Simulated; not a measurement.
Reaction: C2H5O2+ (SMILES O=C[OH+]C) → C2H5O2+ (SMILES C(=[OH+])(C)O)
Each species at its own B3LYP-D3(BJ)/def2-TZVP minimum, one conformer.

Total energies in hartree. UHF or UKS for unpaired electrons; spin-orbit terms are left out. Cores are frozen in correlated methods. No relativity.

```tsv
species	HF/cc-pVTZ	CCSD(T)/cc-pVTZ	HF/cc-pVQZ	CCSD(T)/cc-pVQZ	CCSD(T)/cc-pVDZ	CCSDT(Q)/cc-pVDZ
1: C2H5O2+ (SMILES C[OH+]C=O)	-228.15602	-229.00538	-228.17268	-229.07383	-228.77535	-228.77807
2: C2H5O2+ (SMILES CC(O)=[OH+])	-228.22558	-229.06721	-228.24218	-229.13632	-228.83525	-228.83758
```

Q: Work out the isomerisation energy (electronic) in kcal/mol: take Hartree-Fock from cc-pVQZ, extrapolate the CCSD(T) correlation energy as X^-3 (X = 3, 4), and add CCSDT(Q) - CCSD(T) in cc-pVDZ. 1 hartree = 627.51 kcal/mol.

A: 
Species 1: correlation (64·(-0.90115) - 27·(-0.84936))/37 = -0.93894; step -0.00272; E1 = -228.17268 + (-0.93894) + (-0.00272) = -229.11434
Species 2: correlation (64·(-0.89414) - 27·(-0.84163))/37 = -0.93246; step -0.00233; E2 = -228.24218 + (-0.93246) + (-0.00233) = -229.17697
-1·E1 +1·E2 = -0.06263 hartree = -39.3 kcal/mol.
